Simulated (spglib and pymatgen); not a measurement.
# Li2Ni3TeO8: a form to analyse

```cif
data_Li4Ni6O16Te2
_chemical_formula_sum 'Li4 Ni6 Te2 O16'
_space_group_name_H-M_alt 'C2/m'
_space_group_IT_number 12
_space_group_name_Hall '-C 2y'
_cell_length_a 10.28049
_cell_length_b 5.88709
_cell_length_c 6.06946
_cell_angle_alpha 90.000
_cell_angle_beta 125.392
_cell_angle_gamma 90.000
loop_
_atom_site_label
_atom_site_type_symbol
_atom_site_symmetry_multiplicity
_atom_site_Wyckoff_symbol
_atom_site_fract_x
_atom_site_fract_y
_atom_site_fract_z
_atom_site_occupancy
Li1 Li 4 i 0.12980 0.00000 0.40500 1
Ni1 Ni 4 e 0.25000 0.25000 0.00000 1
Ni2 Ni 2 b 0.00000 0.50000 0.00000 1
Te1 Te 2 d 0.00000 0.50000 0.50000 1
O1 O 4 i 0.24045 0.50000 0.18790 1
O2 O 8 j 0.48730 0.22980 0.25220 1
O3 O 4 i 0.26730 0.00000 0.26860 1
```

### Question
List the strongest reflections for Cu Kα radiation (λ = 1.54184 Å).

### Answer
Simulated powder pattern, Cu Kα, λ = 1.54184 Å (kinematic, ideal powder, no thermal factors, no anomalous dispersion; the 30 strongest lines at most, above 1 %, up to 2θ = 90°):

```json
[
 {"2θ (°)": "17.93", "d (Å)": "4.948", "I/Imax (%)": "7.6", "hkl": "(001)"},
 {"2θ (°)": "18.17", "d (Å)": "4.884", "I/Imax (%)": "58", "hkl": "(-2 0 1)"},
 {"2θ (°)": "18.42", "d (Å)": "4.817", "I/Imax (%)": "100", "hkl": "(110)"},
 {"2θ (°)": "21.02", "d (Å)": "4.226", "I/Imax (%)": "6.4", "hkl": "(-1 1 1)"},
 {"2θ (°)": "30.18", "d (Å)": "2.961", "I/Imax (%)": "3.7", "hkl": "(-3 1 1)"},
 {"2θ (°)": "34.82", "d (Å)": "2.577", "I/Imax (%)": "23", "hkl": "(-1 1 2)"},
 {"2θ (°)": "35.07", "d (Å)": "2.558", "I/Imax (%)": "15", "hkl": "(-3 1 2)"},
 {"2θ (°)": "35.18", "d (Å)": "2.551", "I/Imax (%)": "9.0", "hkl": "(201)"},
 {"2θ (°)": "35.49", "d (Å)": "2.530", "I/Imax (%)": "17", "hkl": "(021)"},
 {"2θ (°)": "35.57", "d (Å)": "2.524", "I/Imax (%)": "17", "hkl": "(310)"},
 {"2θ (°)": "36.31", "d (Å)": "2.474", "I/Imax (%)": "9.3", "hkl": "(002)"},
 {"2θ (°)": "36.81", "d (Å)": "2.442", "I/Imax (%)": "8.3", "hkl": "(-4 0 2)"},
 {"2θ (°)": "37.33", "d (Å)": "2.409", "I/Imax (%)": "16", "hkl": "(220)"},
 {"2θ (°)": "42.80", "d (Å)": "2.113", "I/Imax (%)": "52", "hkl": "(-2 2 2)"},
 {"2θ (°)": "43.18", "d (Å)": "2.095", "I/Imax (%)": "26", "hkl": "(400)"},
 {"2θ (°)": "46.51", "d (Å)": "1.952", "I/Imax (%)": "4.3", "hkl": "(112)"},
 {"2θ (°)": "47.12", "d (Å)": "1.929", "I/Imax (%)": "7.1", "hkl": "(-5 1 2)"},
 {"2θ (°)": "47.44", "d (Å)": "1.916", "I/Imax (%)": "4.6", "hkl": "(-4 2 1)"},
 {"2θ (°)": "47.59", "d (Å)": "1.911", "I/Imax (%)": "5.7", "hkl": "(130)"},
 {"2θ (°)": "56.39", "d (Å)": "1.632", "I/Imax (%)": "6.9", "hkl": "(-4 2 3)"},
 {"2θ (°)": "56.87", "d (Å)": "1.619", "I/Imax (%)": "6.7", "hkl": "(-1 3 2)"},
 {"2θ (°)": "57.04", "d (Å)": "1.615", "I/Imax (%)": "5.0", "hkl": "(-3 3 2)"},
 {"2θ (°)": "57.14", "d (Å)": "1.612", "I/Imax (%)": "6.0", "hkl": "(510)"},
 {"2θ (°)": "61.08", "d (Å)": "1.517", "I/Imax (%)": "8.1", "hkl": "(-4 0 4)"},
 {"2θ (°)": "62.09", "d (Å)": "1.495", "I/Imax (%)": "16", "hkl": "(222)"},
 {"2θ (°)": "62.75", "d (Å)": "1.481", "I/Imax (%)": "16", "hkl": "(-6 2 2)"},
 {"2θ (°)": "63.18", "d (Å)": "1.472", "I/Imax (%)": "7.9", "hkl": "(040)"},
 {"2θ (°)": "64.21", "d (Å)": "1.450", "I/Imax (%)": "4.1", "hkl": "(-3 1 4)"},
 {"2θ (°)": "65.17", "d (Å)": "1.432", "I/Imax (%)": "3.6", "hkl": "(312)"},
 {"2θ (°)": "79.60", "d (Å)": "1.204", "I/Imax (%)": "6.6", "hkl": "(440)"}
]
```

Coordinates from mp-1280510 of the Materials Project (computed, not measured). By spglib and pymatgen, symprec 0.01 Å.
